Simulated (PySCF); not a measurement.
Gas-phase reaction: SnH₂ + 2 NH = SnH₄ + N₂

Computed with PySCF (xtb for GFN2) and rigid-rotor harmonic-oscillator thermochemistry at 1 bar. † marks an energy on the PBE0/def2-TZVP geometry and frequencies; other levels use their own. MP2 and CCSD(T) freeze the core. Open shells (unrestricted): NH (multiplicity 3); the rest are closed-shell singlets. GFN2 has no spin-polarisation term. Sn: scalar-relativistic def2 core potential, no spin-orbit coupling. SnH₂: computed as isolated molecules; such fragments, hydroxides, amides, oligomers or adducts are transient or little studied in the gas. MP2 isn't extrapolated to the basis-set limit. CCSD(T) isn't extrapolated to the basis-set limit.

| level | ΔH°(298 K), kJ |
|---|---|
| BLYP/def2-TZVP† | ? |
| CCSD(T)/def2-SVP† | -775 |
| GFN2-xTB | -900 |
| M06-2X/def2-TZVP† | -788 |
| MP2/def2-SVP† | ? |
| MP2/def2-TZVPP† | -836 |
| PBE/def2-SVP | -811 |
| PBE0/def2-QZVP† | ? |
| PBE0/def2-SVP† | -767 |
| LDA/def2-TZVP† | -919 |
| ωB97X-V/def2-TZVP† | ? |

Task: What belongs in the gaps?

Result: 
- BLYP/def2-TZVP†, ΔH°(298 K), kJ: -770
- MP2/def2-SVP†, ΔH°(298 K), kJ: -832
- PBE0/def2-QZVP†, ΔH°(298 K), kJ: -758
- ωB97X-V/def2-TZVP†, ΔH°(298 K), kJ: -807
